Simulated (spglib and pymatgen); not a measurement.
```cif
data_I8K4Zn2
_chemical_formula_sum 'K4 Zn2 I8'
_space_group_name_H-M_alt 'P21/m'
_space_group_IT_number 11
_space_group_name_Hall '-P 2yb'
_cell_length_a 7.83997
_cell_length_b 8.21812
_cell_length_c 9.68425
_cell_angle_alpha 90.000
_cell_angle_beta 108.295
_cell_angle_gamma 90.000
loop_
_atom_site_label
_atom_site_type_symbol
_atom_site_symmetry_multiplicity
_atom_site_Wyckoff_symbol
_atom_site_fract_x
_atom_site_fract_y
_atom_site_fract_z
_atom_site_occupancy
K1 K 2 e 0.21582 0.25000 0.55179 1
K2 K 2 e 0.26096 0.25000 0.06678 1
Zn1 Zn 2 e 0.22144 0.75000 0.29987 1
I1 I 2 e 0.59773 0.25000 0.42334 1
I2 I 4 f 0.00293 0.00078 0.24006 1
I3 I 2 e 0.41958 0.75000 0.12742 1
```

Question: Do the factor-group analysis of the Γ-point phonons.

Answer: Point group 2/m, 14 atoms in the primitive cell, 42 modes. Γ = 13Ag + 8Bg + 8Au + 13Bu. Acoustic: Au + 2Bu. IR active: 7Au + 11Bu. Raman active: 13Ag + 8Bg. Silent: none. (Labels as in phonopy's character tables, standard setting.)

Coordinates from mp-1211403 of the Materials Project (computed, not measured). Worked out with spglib and pymatgen to 0.01 Å.
